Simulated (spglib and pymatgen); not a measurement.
```
Gd3CuGeS7
1.0
    9.99639     0.00000     0.00000
   -4.99820     8.65713     0.00000
    0.00000     0.00000     5.83603
Gd Cu Ge S
6 2 2 14
Cartesian
 -2.56537   6.69300   4.37159
  2.91740   1.12482   1.45358
  0.48458   3.08895   4.37159
  7.56357   1.96413   1.45358
  2.08080   7.53231   4.37159
  4.51362   5.56818   1.45358
  0.00000   0.00000   1.20100
  0.00000   0.00000   4.11901
  0.00000   5.77142   1.93943
  4.99820   2.88571   4.85744
  2.08530   0.82303   4.19622
  0.32988   2.21744   1.27821
  8.24097   1.39440   4.19622
  2.91290   7.83409   1.27821
  4.66831   6.43969   4.19622
 -3.24278   7.26272   1.27821
  6.59112   4.16252   5.78607
 -0.30929   7.78934   2.86806
  3.09598   3.62682   5.78607
 -1.59292   4.49461   2.86806
  5.30748   0.86779   5.78607
  1.90221   5.03031   2.86806
  4.99820   2.88571   2.65248
  0.00000   5.77142   5.57049
```

### Question
Give the reciprocal lattice vectors (with 2π) and the volume of the Brillouin zone.

### Answer
rows in 1/Å:
```
0.6285  0.3629  0.0000
0.0000  0.7258  0.0000
0.0000  0.0000  1.0766
```

Zone volume 0.4911 Å⁻³.

### Question
Reduce the Γ-centred 5×5×8 Monkhorst–Pack mesh by symmetry and time reversal: how many points are left?

### Answer
25 of 200.

Structure: Materials Project mp-573114, relaxed with DFT. By spglib and pymatgen, symprec 0.01 Å.
